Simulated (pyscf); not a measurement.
9 silicon, germanium or tin steps of one kind (four-centre exchange, closed-shell): reaction energy in kcal/mol, from the separated reactants or the lowest minimum found. PySCF, gas phase, ωB97X-D3(BJ)/def2-SVP geometries. Functionals in def2-TZVP; the last column is ωB97M-D3(BJ)/def2-TZVP. Rows were drawn at random from the steps of this kind and element class whose saddle was verified and whose references are stable.

```
step                                                                            PBE  M06-2X  PBE0-D3(BJ)  ωB97M-D3(BJ)
----------------------------------------------------------------------------  -----  ------  -----------  ------------
`[O]=[SiH][Cl]` + `[ClH]` -> `[O]=[Si]([Cl])[Cl]` + `[H][H]`                      …   -18.5        -17.4         -16.7
`[GeH4]` + `[FH]` → `[F][GeH3]` + `[H][H]`                                     -8.6   -14.1         -7.4          -8.7
`[F][SiH3]` + `[FH]` -> `[F][SiH2][F]` + `[H][H]`                                 …   -34.4        -30.4         -32.2
`[OH][Ge]([OH])([OH])[OH]` + `[ClH]` -> `[OH][Ge]([OH])([OH])[Cl]` + `[OH2]`   -7.0    -5.0         -7.5          -6.1
`[SiH3][O][SiH3]` + `[NH3]` → `[NH2][SiH2][O][SiH3]` + `[H][H]`               -10.1   -14.2        -11.0         -11.7
`[SnH4]` + `[FH]` → `[F][SnH3]` + `[H][H]`                                     -9.7   -13.9         -7.4          -8.6
`[SiH3][SiH3]` + `[OH2]` → `[OH][SiH2][SiH3]` + `[H][H]`                      -12.6   -16.7        -12.6         -14.0
`[CH3][CH2][SiH3]` + `[ClH]` → `[CH3][CH2][SiH2][Cl]` + `[H][H]`              -19.0   -21.9        -19.7         -19.6
`[Cl][GeH3]` + `[ClH]` -> `[Cl][GeH2][Cl]` + `[H][H]`                         -12.9   -16.8        -13.1         -12.4
```

**Question.** Complete the blanks.

**Answer.** 
- `[O]=[SiH][Cl]` + `[ClH]` -> `[O]=[Si]([Cl])[Cl]` + `[H][H]`, PBE: -17.2
- `[F][SiH3]` + `[FH]` -> `[F][SiH2][F]` + `[H][H]`, PBE: -31.2

Differences from the last column (kcal/mol): PBE: mean +0.2, median 0.0, mean size 0.8, lower in 4 of 9; M06-2X: mean -2.8, median -2.5, mean size 3.1, lower in 8 of 9; PBE0-D3(BJ): mean +0.4, median +0.7, mean size 1.0, lower in 4 of 9. PBE is closest for row 2 (0.0 kcal/mol apart) and farthest for row 5 (1.5 kcal/mol). PBE, r²SCAN and M06-2X carry no added dispersion term. The last column is a level with limits of its own. Elements up to Kr have no core potential and no relativistic terms here. Elements past Kr carry the def2 core potentials, without spin-orbit coupling.
